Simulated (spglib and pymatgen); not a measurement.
This cell was written in a non-standard basis with a shifted origin.

```yaml
crystal:
  lattice:
    - [-8.13381, -1.69012, -3.21620]
    - [-0.72903, -8.59850, 2.21215]
    - [-0.65128, -4.03291, 7.91649]
  atoms:
    - { symbol: Fe, position: [0.68586, 0.90395, 0.65291] }
    - { symbol: Fe, position: [0.08556, 0.29915, 0.45321] }
    - { symbol: Fe, position: [0.48826, 0.69955, 0.25511] }
    - { symbol: Fe, position: [0.28996, 0.49855, 0.35261] }
    - { symbol: Fe, position: [0.58996, 0.29825, 0.45611] }
    - { symbol: Fe, position: [0.58266, 0.80215, 0.45211] }
    - { symbol: Fe, position: [0.28216, 0.49665, 0.85331] }
    - { symbol: Fe, position: [0.68526, 0.90035, 0.15691] }
    - { symbol: Fe, position: [0.88756, 0.09845, 0.55611] }
    - { symbol: Fe, position: [0.78876, 0.99785, 0.86111] }
    - { symbol: Fe, position: [0.38566, 0.09735, 0.05431] }
    - { symbol: Fe, position: [0.98786, 0.69535, 0.25871] }
    - { symbol: Fe, position: [0.18536, 0.39695, 0.65301] }
    - { symbol: Fe, position: [0.88556, 0.10135, 0.05761] }
    - { symbol: Fe, position: [0.08306, 0.29815, 0.95671] }
    - { symbol: Fe, position: [0.98536, 0.20135, 0.25521] }
    - { symbol: Fe, position: [0.78096, 0.50635, 0.85141] }
    - { symbol: Fe, position: [0.38506, 0.60195, 0.05011] }
    - { symbol: Fe, position: [0.18336, 0.90045, 0.65391] }
    - { symbol: Fe, position: [0.48096, 0.70285, 0.75171] }
    - { symbol: Y, position: [0.03546, 0.62485, 0.97961] }
    - { symbol: Y, position: [0.43506, 0.02715, 0.77631] }
    - { symbol: Y, position: [0.53546, 0.37485, 0.72961] }
    - { symbol: Y, position: [0.63586, 0.22775, 0.17771] }
    - { symbol: Y, position: [0.83646, 0.42155, 0.58251] }
    - { symbol: Y, position: [0.33626, 0.17575, 0.32591] }
    - { symbol: Y, position: [0.73466, 0.57935, 0.12791] }
    - { symbol: Y, position: [0.93266, 0.77315, 0.53051] }
    - { symbol: Y, position: [0.23446, 0.82295, 0.38191] }
    - { symbol: Y, position: [0.13826, 0.97115, 0.93411] }
```

Task: Reduce this cell to its standard setting and name the space group.

Result: Tetragonal, point group -4, Pearson symbol tI60; the primitive cell holds 30 atoms. Sites, in one of the equivalent choices of origin:

Space group I-4 (No. 82); a = 11.4901 Å, b = 11.4901 Å, c = 7.3069 Å, α = 90.00°, β = 90.00°, γ = 90.00°

```tsv
atom	site	symmetry	x	y	z
Y	2a	-4..	0.0000	0.0000	0.0000
Y	2c	-4..	0.0000	0.5000	0.2500
Y	8g	1	0.2007	0.1003	0.2474
Y	8g	1	0.2018	0.5990	0.0027
Fe	8g	1	0.0985	0.0513	0.6240
Fe	8g	1	0.5990	0.0489	0.1246
Fe	8g	1	0.1986	0.3490	0.1219
Fe	8g	1	0.3522	0.2977	0.3743
Fe	8g	1	0.0039	0.7506	0.1276
```

The structure is the DFT-relaxed one (GGA, GGA+U or r2SCAN) of Materials Project entry mp-1178773. By spglib and pymatgen, symprec 0.01 Å.
